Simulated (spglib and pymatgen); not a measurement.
## V3(Co10B3)2 structure problem

Space group Fm-3m (No. 225); a = 10.414 Å, b = 10.414 Å, c = 10.414 Å, α = 90.00°, β = 90.00°, γ = 90.00°

| atom | site | symmetry | x | y | z |
|---|---|---|---|---|---|
| V | 4a | m-3m | 0.0000 | 0.0000 | 0.0000 |
| V | 8c | -43m | 0.2500 | 0.2500 | 0.2500 |
| Co | 32f | .3m | 0.3801 | 0.3801 | 0.3801 |
| Co | 48h | m.m2 | 0.0000 | 0.1696 | 0.1696 |
| B | 24e | 4m.m | 0.0000 | 0.0000 | 0.2739 |

Which reflections appear in the electron diffraction pattern down [210]?

one of each Friedel pair, out to 0.58 1/Å (kinematic intensities, thin crystal, no double diffraction; above 0.5 % of the strongest):

```csv
hkl,g (1/Å),d (Å),I (%)
004,0.384,2.604,8.5
2 -4 0,0.429,2.329,23
2 -4 2,0.470,2.126,35
2 -4 -2,0.470,2.126,35
2 -4 4,0.576,1.736,6.3
2 -4 -4,0.576,1.736,6.3
006,0.576,1.736,100
```

Structure: Materials Project mp-1193521, relaxed with DFT. Analysis: spglib and pymatgen, 0.01 Å.
